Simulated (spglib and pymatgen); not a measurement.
OsO2 in Pa-3

Space group Pa-3 (No. 205); a = b = c = 4.8961 Å, α = β = γ = 90.00°

```json
[
 {"atom": "Os", "site": "4a", "symmetry": ".-3.", "x": "0.0000", "y": "0.0000", "z": "0.0000"},
 {"atom": "O", "site": "8c", "symmetry": ".3.", "x": "0.3495", "y": "0.3495", "z": "0.3495"}
]
```

The cell is strained by -2 % along [111]; perpendicular directions and fractional coordinates are kept.

**Question.** What space group results, and how do the sites split?

**Answer.** Trigonal, point group -3 (order 6, from 24), Pearson symbol hR12. Geometry alone; nothing is said of energy. Sites in one of the equivalent settings:

Space group R-3, hexagonal axes (No. 148); a = b = 6.9241 Å, c = 8.3107 Å, α = β = 90.00°, γ = 120.00°

| atom | site | symmetry | x | y | z |
|---|---|---|---|---|---|
| Os | 9e | -1 | 0.0000 | 0.5000 | 0.0000 |
| Os | 3a | -3. | 0.0000 | 0.0000 | 0.0000 |
| O | 18f | 1 | 0.2330 | 0.2670 | 0.1165 |
| O | 6c | 3. | 0.0000 | 0.0000 | 0.3495 |

Coordinates from mp-1095264 of the Materials Project (computed, not measured). Worked out with spglib and pymatgen to 0.01 Å.
